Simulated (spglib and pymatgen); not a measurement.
An unreduced description of a crystal follows.

```xyz
18
Lattice="-2.4844 3.6648 1.5959 4.8910 9.2180 0.3254 1.0338 -2.7405 -5.9768" Properties=species:S:1:pos:R:3 pbc="T T T"
F      2.8886     7.7294    -2.8979
F     -0.3347     4.8754     0.0953
F     -0.4785     2.2224    -0.9552
F      1.9585     9.5814    -0.2019
F      4.5671     8.5787    -0.7281
F      5.2000     6.9010    -4.3871
F      1.9588     4.0734    -1.3824
F      0.2908     3.2174    -3.5205
F      2.1236     6.7316    -0.3194
F      0.4633     0.3566    -3.6429
F      2.7522     5.0654    -3.9532
F      0.4328     5.8531    -2.4624
Li     0.6824     6.3362     1.0654
Li     4.8871     7.7425    -2.5582
Ni     2.4485     5.9065    -2.1381
Ni    -1.7561     4.5002     1.4855
Rh    -0.0301     4.0402    -1.7112
Rh     3.1407     8.1871     0.6420
```

### Question
Find the space group, the conventional cell and the occupied Wyckoff positions.

### Answer
Tetragonal, point group 4mm, Pearson symbol tP18; the primitive cell holds 18 atoms. Sites, in one of the equivalent choices of origin:

Space group P4₂nm (No. 102); a = b = 4.7064 Å, c = 9.3192 Å, α = β = γ = 90.00°

| atom | site | symmetry | x | y | z |
|---|---|---|---|---|---|
| Li | 2a | 2.mm | 0.0000 | 0.0000 | 0.9993 |
| Ni | 2a | 2.mm | 0.0000 | 0.0000 | 0.6687 |
| Rh | 2a | 2.mm | 0.0000 | 0.0000 | 0.3326 |
| F | 4c | ..m | 0.3061 | 0.3061 | 0.9988 |
| F | 4c | ..m | 0.3040 | 0.3040 | 0.6672 |
| F | 4c | ..m | 0.3025 | 0.3025 | 0.3337 |

The structure is the DFT-relaxed one (GGA, GGA+U or r2SCAN) of Materials Project entry mp-1222366. By spglib and pymatgen, symprec 0.01 Å.
